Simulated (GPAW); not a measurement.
**Y2NO2 MXene monolayer in an electric field**

Aim: the dipole that a field along the normal induces in Y2NO2 MXene monolayer.

Main program and level: GPAW 26.7.0; GPAW, PAW setups; layer in a repeated cell with vacuum, relaxation of atoms and in-plane cell, in the first sound run; inputs show where later runs differ.

### Step 1. Set-up

The cell holds 5 atoms: 2 O, 2 Y and 1 N. Its edges and angles: a = 3.406 Å, b = 3.406 Å, c = 19.333 Å, α = 90.0°, β = 90.0°, γ = 120.0°. Vacuum lies along c.

### Step 2. Relaxing the atoms

Forces are removed first; all later runs use this geometry.

The input, run.py:

```python
import json
import numpy as np
from ase import Atoms
from ase.filters import FrechetCellFilter
from ase.optimize import BFGS
from gpaw import GPAW, PW

slab = Atoms(
    ['O', 'Y', 'N', 'Y', 'O'],
    positions=[
        [-0.00000, 1.96661, 7.00000],
        [1.70313, 0.98330, 8.32264],
        [0.00000, 0.00000, 9.66665],
        [-0.00000, 1.96661, 11.01067],
        [1.70313, 0.98330, 12.33331]],
    cell=[[3.40626, 0.0, 0.0], [-1.70313, 2.94991, 0.0], [0.0, 0.0, 19.3333]],
    pbc=[True, True, True])

slab.calc = GPAW(mode=PW(600), xc='PBE', kpts={'size': (9, 9, 1), 'gamma': True},
                 occupations={'name': 'fermi-dirac', 'width': 0.05}, nbands='160%',
                 convergence={'density': 1e-05}, maxiter=200,
                 symmetry={'tolerance': 1e-3}, txt='slab.txt')
result = {}
# The in-plane cell is free; stress needs a cell that repeats along all three vectors
path = []
opt = BFGS(FrechetCellFilter(slab, mask=[1, 1, 0, 0, 0, 1]), maxstep=0.2)
opt.attach(lambda: path.append((slab.get_potential_energy(), slab.positions.tolist(), slab.get_forces().tolist())))
result['relaxed'] = bool(opt.run(fmax=0.02, steps=45))
result['path'] = path
result['cell'] = slab.cell.tolist()
print('in-plane lattice', slab.cell.cellpar().round(4)[[0, 1, 5]])
energy = slab.get_potential_energy()
fermi = slab.calc.get_fermi_level()
v = slab.calc.get_electrostatic_potential().mean((0, 1)) - fermi
n = slab.calc.get_pseudo_density().mean((0, 1))
L = slab.cell[2, 2]
z = np.arange(len(v)) * L / len(v)
low, high = slab.positions[:, 2].min(), slab.positions[:, 2].max()
below, above = np.interp([low - 4.8, high + 4.8], z, v)
slopes = [np.interp(x, z, np.gradient(v, z)) for x in (low - 4.8, high + 4.8)]
eps = np.array([[slab.calc.get_eigenvalues(k, s) for k in range(len(slab.calc.get_ibz_k_points()))]
                for s in range(slab.calc.get_number_of_spins())]) - fermi
top, bottom = eps[eps < 0].max(), eps[eps > 0].min()
dipole = slab.get_dipole_moment()[2]
print(f'energy {energy:.4f} eV, Fermi level {fermi:.4f} eV, dipole {dipole:.5f} e A')
print(f'potential 4.8 A off the faces, from the Fermi level: lower {below:.4f} eV, upper {above:.4f} eV')
print(f'slope of the potential there: lower {slopes[0]:.5f}, upper {slopes[1]:.5f} eV/A')
print(f'nearest levels on the mesh: {top:.4f} and {bottom:.4f} eV')
print('magnetic moment', round(slab.get_magnetic_moment(), 3))
result.update(energy=energy, fermi=fermi, dipole=dipole, below=below, above=above, slopes=slopes, edges=[top, bottom],
              z=z.tolist(), v=v.tolist(), n=n.tolist(), positions=slab.positions.tolist(),
              forces=slab.get_forces(apply_constraint=False).tolist(), moments=slab.get_magnetic_moments().tolist())
json.dump(result, open('result.json', 'w'))
```

Command:

```sh
$ OMP_NUM_THREADS=1 OPENBLAS_NUM_THREADS=1 python run.py
```

The log of the run:

```text
Step          Energy          fmax
BFGS:    0      -37.395220        4.896385
BFGS:    1      -38.241638        3.448826
BFGS:    2      -39.367131        0.486283
BFGS:    3      -39.389326        0.526431
BFGS:    4      -39.414898        0.466749
BFGS:    5      -39.487709        0.354884
BFGS:    6      -39.516545        0.268559
BFGS:    7      -39.527964        0.176758
BFGS:    8      -39.534288        0.226852
BFGS:    9      -39.543801        0.251272
BFGS:   10      -39.551625        0.194329
BFGS:   11      -39.555757        0.086260
BFGS:   12      -39.556301        0.015853
in-plane lattice [  3.4859   3.4859 120.    ]
energy -39.5365 eV, Fermi level -2.2989 eV, dipole 0.00014 e A
potential 4.8 A off the faces, from the Fermi level: lower 6.6814 eV, upper 6.6808 eV
slope of the potential there: lower -0.00026, upper 0.00050 eV/A
nearest levels on the mesh: -0.0045 and 0.0137 eV
magnetic moment 0.0
```

Run time: 6.2 min. Hardware: 1 thread of Intel Xeon Platinum 8375C at 2.90GHz (Ice Lake), shared host; peak memory 0.44 GiB.

This step gave:

| Quantity | Value |
| --- | --- |
| dipole along the normal | 1.41e-4 e·Å |
| levels nearest the Fermi level on the mesh | -0.004491, 0.01365 eV from the Fermi level |

Table of electrostatic potential energy of an electron (without an applied field's), less the Fermi level, planar mean by z:

z (Å), electrostatic potential energy of an electron (without an applied field's), less the Fermi level, planar mean (eV) and a bar from the least value:
```
      0.0        6.7 ##############################
      0.5        6.7 ##############################
      1.0        6.7 ##############################
      1.5        6.7 ##############################
      2.0        6.7 ##############################
      2.5        6.7 ##############################
      3.0        6.7 ##############################
      3.5        6.7 ##############################
      4.0        6.7 ##############################
      4.5        6.7 ##############################
      5.0        6.7 ##############################
      5.5        6.6 ##############################
      6.0        6.4 ##############################
      6.5        5.2 ############################
      7.0       -1.5 ###################
      7.5      -11.4 ######
      8.0      -16.3 
      8.5      -10.1 ########
      9.0       -1.0 ####################
      9.5       -4.6 ###############
     10.0       -1.8 ###################
     10.5       -2.9 #################
     11.0      -14.0 ###
     11.5      -14.3 ###
     12.0      -10.3 ########
     12.5        2.0 ########################
     13.0        5.8 #############################
     13.5        6.5 ##############################
     14.0        6.6 ##############################
     14.5        6.7 ##############################
     15.0        6.7 ##############################
     15.5        6.7 ##############################
     16.0        6.7 ##############################
     16.5        6.7 ##############################
     17.0        6.7 ##############################
     17.5        6.7 ##############################
     18.0        6.7 ##############################
     18.5        6.7 ##############################
     19.0        6.7 ##############################
```

The pseudo valence density, planar mean oscillates, so the rows of the table below give means over windows of 0.5 Å about each position, cut where the curve ends. Its maxima inside the range that stand out by 2 % of the span (Å: e/Å³): 8.11: 0.943, 9.67: 0.518, 11.22: 0.943. Its minima: 8.98: 0.293, 10.36: 0.293.

Table of pseudo valence density, planar mean by z; means over each step:

```tsv
z (Å)	pseudo valence density, planar mean (e/Å³)
4.0	3.5e-5
4.5	1.7e-4
5.0	8.0e-4
5.5	0.00390
6.0	0.0202
6.5	0.113
7.0	0.505
7.5	0.860
8.0	0.910
8.5	0.575
9.0	0.331
9.5	0.472
10.0	0.420
10.5	0.352
11.0	0.732
11.5	0.905
12.0	0.802
12.5	0.332
13.0	0.0633
13.5	0.0116
14.0	0.00229
14.5	4.7e-4
15.0	9.9e-5
15.5	2.1e-5
```

The relaxation lowered the energy of the cell by 2.17 eV (energies extrapolated to zero smearing; the optimiser's log prints free energies). The largest force left on a free atom is 0.016 eV/Å.

### Step 3. The slab's potential

The work function is the vacuum plateau of the electrostatic potential less the Fermi level; a dipole layer lets the two faces have plateaus of their own.

This step: GPAW, PAW setups; slab in vacuum (GPAW 26.7.0).

The cell differs from the one that the last finished run ended in (c 19.333 → 18.695 Å).

run.py, as its differences from that of step 2:

```diff
@@ -3,4 +3,2 @@
 from ase import Atoms
-from ase.filters import FrechetCellFilter
-from ase.optimize import BFGS
 from gpaw import GPAW, PW
@@ -10,23 +8,16 @@
     positions=[
-        [-0.00000, 1.96661, 7.00000],
-        [1.70313, 0.98330, 8.32264],
-        [0.00000, 0.00000, 9.66665],
-        [-0.00000, 1.96661, 11.01067],
-        [1.70313, 0.98330, 12.33331]],
-    cell=[[3.40626, 0.0, 0.0], [-1.70313, 2.94991, 0.0], [0.0, 0.0, 19.3333]],
-    pbc=[True, True, True])
+        [0.00000, 2.01258, 7.00000],
+        [1.74294, 1.00628, 7.78995],
+        [0.00000, 0.00000, 9.34738],
+        [0.00000, 2.01258, 10.90483],
+        [1.74294, 1.00628, 11.69478]],
+    cell=[[3.48588, -0.0, 0.0], [-1.74294, 3.01886, 0.0], [0.0, 0.0, 18.6948]],
+    pbc=[True, True, False])
 
-slab.calc = GPAW(mode=PW(600), xc='PBE', kpts={'size': (9, 9, 1), 'gamma': True},
+slab.calc = GPAW(mode=PW(500), xc='PBE', kpts={'size': (9, 9, 1), 'gamma': True},
                  occupations={'name': 'fermi-dirac', 'width': 0.05}, nbands='160%',
                  convergence={'density': 1e-05}, maxiter=200,
+                 poissonsolver={'dipolelayer': 'xy'},
                  symmetry={'tolerance': 1e-3}, txt='slab.txt')
 result = {}
-# The in-plane cell is free; stress needs a cell that repeats along all three vectors
-path = []
-opt = BFGS(FrechetCellFilter(slab, mask=[1, 1, 0, 0, 0, 1]), maxstep=0.2)
-opt.attach(lambda: path.append((slab.get_potential_energy(), slab.positions.tolist(), slab.get_forces().tolist())))
-result['relaxed'] = bool(opt.run(fmax=0.02, steps=45))
-result['path'] = path
-result['cell'] = slab.cell.tolist()
-print('in-plane lattice', slab.cell.cellpar().round(4)[[0, 1, 5]])
 energy = slab.get_potential_energy()
```

The log of the run:

```text
energy -38.4385 eV, Fermi level -2.1493 eV, dipole -0.00035 e A
potential 4.8 A off the faces, from the Fermi level: lower 6.6829 eV, upper 6.6891 eV
slope of the potential there: lower -0.00147, upper 0.00147 eV/A
nearest levels on the mesh: -0.0032 and 0.0136 eV
magnetic moment 0.0
```

Wall time 31 s (1 thread); peak memory 0.22 GiB.

This step gave:

| Quantity | Value |
| --- | --- |
| dipole along the normal | -3.51e-4 e·Å |
| levels nearest the Fermi level on the mesh | -0.003223, 0.01358 eV from the Fermi level |
| upper work function | 6.689 eV |
| lower work function | 6.683 eV |

Table of electrostatic potential energy of an electron (without an applied field's), less the Fermi level, planar mean by z:

```tsv
z (Å)	electrostatic potential energy of an electron (without an applied field's), less the Fermi level, planar mean (eV)
0.0	6.69
0.5	6.68
1.0	6.68
1.5	6.68
2.0	6.68
2.5	6.68
3.0	6.68
3.5	6.68
4.0	6.68
4.5	6.67
5.0	6.65
5.5	6.51
6.0	5.85
6.5	2.23
7.0	-10.0
7.5	-14.1
8.0	-14.3
8.5	-3.15
9.0	-1.65
9.5	-4.87
10.0	-0.928
10.5	-9.76
11.0	-16.3
11.5	-11.4
12.0	-1.86
12.5	5.11
13.0	6.38
13.5	6.62
14.0	6.67
14.5	6.68
15.0	6.69
15.5	6.69
16.0	6.69
16.5	6.69
17.0	6.69
17.5	6.69
18.0	6.69
18.5	6.69
```

The pseudo valence density, planar mean oscillates, so the rows of the table below give means over windows of 1 Å about each position, cut where the curve ends. Its maxima inside the range that stand out by 2 % of the span (Å: e/Å³): 7.6: 0.939, 9.3: 0.515, 11.1: 0.939. Its minima: 8.6: 0.298, 10.1: 0.298.

Pseudo valence density, planar mean against z; means over each step:

```tsv
z (Å)	pseudo valence density, planar mean (e/Å³)
3	6.8e-6
4	1.3e-4
5	0.00292
6	0.0852
7	0.726
8	0.703
9	0.413
10	0.386
11	0.845
12	0.514
13	0.0306
14	0.00112
15	4.8e-5
```

Force by atom:

```tsv
atom	x (eV/Å)	y (eV/Å)	z (eV/Å)	size
O1	0.0000	0.0000	0.0715	0.0715
Y2	0.0000	0.0000	-0.0190	0.0190
N3	0.0000	0.0000	0.0000	0.0000
Y4	0.0000	0.0000	0.0190	0.0190
O5	0.0000	0.0000	-0.0715	0.0715
```

The potential is flat to 0.001 eV/Å where it is read, so the vacuum is wide enough.

### Step 4. In a field

A uniform field along the normal polarises the slab; the atoms stay fixed, so this is the electronic response alone.

run.py, as its differences from that of step 3:

```diff
@@ -4,2 +4,3 @@
 from gpaw import GPAW, PW
+from gpaw.external import ConstantElectricField
 
@@ -20,2 +21,3 @@
                  poissonsolver={'dipolelayer': 'xy'},
+                 external=ConstantElectricField(-0.2, [0, 0, 1]),
                  symmetry={'tolerance': 1e-3}, txt='slab.txt')
```

The log of the run:

```text
energy -38.4450 eV, Fermi level -2.1497 eV, dipole -0.06671 e A
potential 4.8 A off the faces, from the Fermi level: lower 6.1135 eV, upper 7.2606 eV
slope of the potential there: lower -0.00146, upper 0.00148 eV/A
nearest levels on the mesh: -0.0031 and 0.0134 eV
magnetic moment 0.0
```

The job ended after 1.9 min (1 thread; peak memory 0.37 GiB).

This step gave:

```yaml
dipole_along_the_normal: -0.06671 e·Å
levels_nearest_the_fermi_level_on_the_mesh: -0.003145, 0.01340 eV from the Fermi level
potential_below_the_slab_the_applied_field_s_own_ramp_left_out: 6.114 eV from the Fermi level
potential_above_the_slab_the_applied_field_s_own_ramp_left_out: 7.261 eV from the Fermi level
```

Table of electrostatic potential energy of an electron (without an applied field's), less the Fermi level, planar mean by z:

```tsv
z (Å)	electrostatic potential energy of an electron (without an applied field's), less the Fermi level, planar mean (eV)
0.0	6.69
0.5	6.11
1.0	6.11
1.5	6.11
2.0	6.11
2.5	6.11
3.0	6.11
3.5	6.11
4.0	6.11
4.5	6.11
5.0	6.08
5.5	5.95
6.0	5.31
6.5	1.74
7.0	-10.5
7.5	-14.4
8.0	-14.5
8.5	-3.30
9.0	-1.71
9.5	-4.84
10.0	-0.811
10.5	-9.56
11.0	-16.0
11.5	-11.1
12.0	-1.40
12.5	5.64
13.0	6.93
13.5	7.19
14.0	7.24
14.5	7.26
15.0	7.26
15.5	7.26
16.0	7.26
16.5	7.26
17.0	7.26
17.5	7.26
18.0	7.26
18.5	7.01
```

Force by atom:

```tsv
atom	x (eV/Å)	y (eV/Å)	z (eV/Å)	size
O1	-0.001	0.000	0.139	0.139
Y2	0.001	0.000	-0.098	0.098
N3	0.000	0.000	0.025	0.025
Y4	-0.001	0.000	-0.062	0.062
O5	0.001	0.000	-0.001	0.001
```

The dipole is now -0.0667 e Å, against -3.5e-4 in the run without a field.

### Step 5. In a field

run.py, as its differences from that of step 4:

```diff
@@ -21,3 +21,3 @@
                  poissonsolver={'dipolelayer': 'xy'},
-                 external=ConstantElectricField(-0.2, [0, 0, 1]),
+                 external=ConstantElectricField(-0.1, [0, 0, 1]),
                  symmetry={'tolerance': 1e-3}, txt='slab.txt')
```

The log of the run:

```text
energy -38.4401 eV, Fermi level -2.1495 eV, dipole -0.03334 e A
potential 4.8 A off the faces, from the Fermi level: lower 6.3998 eV, upper 6.9731 eV
slope of the potential there: lower -0.00147, upper 0.00147 eV/A
nearest levels on the mesh: -0.0032 and 0.0135 eV
magnetic moment 0.0
```

The job ended after 98 s (1 thread; peak memory 0.37 GiB).

This step gave:

```yaml
dipole_along_the_normal: -0.03334 e·Å
levels_nearest_the_fermi_level_on_the_mesh: -0.003152, 0.01347 eV from the Fermi level
potential_below_the_slab_the_applied_field_s_own_ramp_left_out: 6.400 eV from the Fermi level
potential_above_the_slab_the_applied_field_s_own_ramp_left_out: 6.973 eV from the Fermi level
```

Electrostatic potential energy of an electron (without an applied field's), less the Fermi level, planar mean against z:

```tsv
z (Å)	electrostatic potential energy of an electron (without an applied field's), less the Fermi level, planar mean (eV)
0.0	6.69
0.5	6.40
1.0	6.40
1.5	6.40
2.0	6.40
2.5	6.40
3.0	6.40
3.5	6.40
4.0	6.40
4.5	6.39
5.0	6.36
5.5	6.24
6.0	5.58
6.5	1.98
7.0	-10.2
7.5	-14.3
8.0	-14.4
8.5	-3.22
9.0	-1.68
9.5	-4.85
10.0	-0.870
10.5	-9.66
11.0	-16.2
11.5	-11.2
12.0	-1.63
12.5	5.37
13.0	6.65
13.5	6.90
14.0	6.96
14.5	6.97
15.0	6.97
15.5	6.97
16.0	6.97
16.5	6.97
17.0	6.97
17.5	6.97
18.0	6.97
18.5	6.85
```

Force by atom:

```tsv
atom	x (eV/Å)	y (eV/Å)	z (eV/Å)	size
O1	-0.001	0.000	0.105	0.105
Y2	0.001	0.000	-0.059	0.059
N3	0.000	0.000	0.012	0.012
Y4	-0.001	0.000	-0.021	0.021
O5	0.001	0.000	-0.036	0.036
```

The dipole is now -0.0333 e Å, against -3.5e-4 in the run without a field.

### Step 6. Field on

run.py, as its differences from that of step 5:

```diff
@@ -21,3 +21,3 @@
                  poissonsolver={'dipolelayer': 'xy'},
-                 external=ConstantElectricField(-0.1, [0, 0, 1]),
+                 external=ConstantElectricField(-0.05, [0, 0, 1]),
                  symmetry={'tolerance': 1e-3}, txt='slab.txt')
```

The log of the run:

```text
energy -38.4388 eV, Fermi level -2.1493 eV, dipole -0.01667 e A
potential 4.8 A off the faces, from the Fermi level: lower 6.5428 eV, upper 6.8294 eV
slope of the potential there: lower -0.00147, upper 0.00147 eV/A
nearest levels on the mesh: -0.0032 and 0.0135 eV
magnetic moment 0.0
```

The job ended after 99 s (1 thread; peak memory 0.37 GiB).

### Step 7. In a field

run.py, as its differences from that of step 6:

```diff
@@ -21,3 +21,3 @@
                  poissonsolver={'dipolelayer': 'xy'},
-                 external=ConstantElectricField(-0.05, [0, 0, 1]),
+                 external=ConstantElectricField(0.05, [0, 0, 1]),
                  symmetry={'tolerance': 1e-3}, txt='slab.txt')
```

The log of the run:

```text
energy -38.4388 eV, Fermi level -2.1493 eV, dipole 0.01667 e A
potential 4.8 A off the faces, from the Fermi level: lower 6.8294 eV, upper 6.5428 eV
slope of the potential there: lower -0.00147, upper 0.00147 eV/A
nearest levels on the mesh: -0.0032 and 0.0135 eV
magnetic moment 0.0
```

It took 1.9 min on 1 thread; peak memory 0.37 GiB.

Electrostatic potential energy of an electron (without an applied field's), less the Fermi level, planar mean against z:

```tsv
z (Å)	electrostatic potential energy of an electron (without an applied field's), less the Fermi level, planar mean (eV)
0.0	6.69
0.5	6.83
1.0	6.83
1.5	6.83
2.0	6.83
2.5	6.83
3.0	6.83
3.5	6.83
4.0	6.83
4.5	6.82
5.0	6.79
5.5	6.66
6.0	5.99
6.5	2.35
7.0	-9.92
7.5	-14.0
8.0	-14.2
8.5	-3.11
9.0	-1.63
9.5	-4.87
10.0	-0.959
10.5	-9.81
11.0	-16.4
11.5	-11.5
12.0	-1.98
12.5	4.98
13.0	6.23
13.5	6.48
14.0	6.53
14.5	6.54
15.0	6.54
15.5	6.54
16.0	6.54
16.5	6.54
17.0	6.54
17.5	6.54
18.0	6.54
18.5	6.61
```

### Step 8. Field on

run.py, as its differences from that of step 7:

```diff
@@ -21,3 +21,3 @@
                  poissonsolver={'dipolelayer': 'xy'},
-                 external=ConstantElectricField(0.05, [0, 0, 1]),
+                 external=ConstantElectricField(0.1, [0, 0, 1]),
                  symmetry={'tolerance': 1e-3}, txt='slab.txt')
```

The log of the run:

```text
energy -38.4401 eV, Fermi level -2.1495 eV, dipole 0.03335 e A
potential 4.8 A off the faces, from the Fermi level: lower 6.9731 eV, upper 6.3997 eV
slope of the potential there: lower -0.00147, upper 0.00147 eV/A
nearest levels on the mesh: -0.0032 and 0.0135 eV
magnetic moment 0.0
```

The job ended after 99 s (1 thread; peak memory 0.36 GiB).

The dipole is now 0.0333 e Å, against -3.5e-4 in the run without a field.

(Part 1 of 2 ends here.)

[Logs are printed without paths, hosts, clocks, repeated set-up lines and the standing remarks that a program may print on its own settings, such as how far it seeks lower states.]

[Hosts, paths, dates, database ids (printed as entryN), source tags and the programs' standing remarks are cut or masked in the printed files.]
